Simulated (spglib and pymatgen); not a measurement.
## TbSb in Fm-3m

```cif
data_Sb4Tb4
_chemical_formula_sum 'Tb4 Sb4'
_space_group_name_H-M_alt 'Fm-3m'
_space_group_IT_number 225
_space_group_name_Hall '-F 4 2 3'
_cell_length_a 6.21736
_cell_length_b 6.21736
_cell_length_c 6.21736
_cell_angle_alpha 90.000
_cell_angle_beta 90.000
_cell_angle_gamma 90.000
loop_
_atom_site_label
_atom_site_type_symbol
_atom_site_symmetry_multiplicity
_atom_site_Wyckoff_symbol
_atom_site_fract_x
_atom_site_fract_y
_atom_site_fract_z
_atom_site_occupancy
Tb1 Tb 4 b 0.50000 0.50000 0.50000 1
Sb1 Sb 4 a 0.00000 0.00000 0.00000 1
```

Q: What layers does a cut along (001) meet, and what is the surface unit cell?

A: Surface mesh 4.396 Å × 4.396 Å, angle 90.0°, area 19.33 Å². The stacking repeats (up to a lateral shift) every 3.109 Å. Layers (atoms within 0.1 Å grouped), per mesh:

```csv
layer,height (Å),atoms,gap to next (Å)
1,0.00,Sb Tb,3.11
```

Coordinates from mp-2724 of the Materials Project (computed, not measured). Analysis: spglib and pymatgen, 0.01 Å.
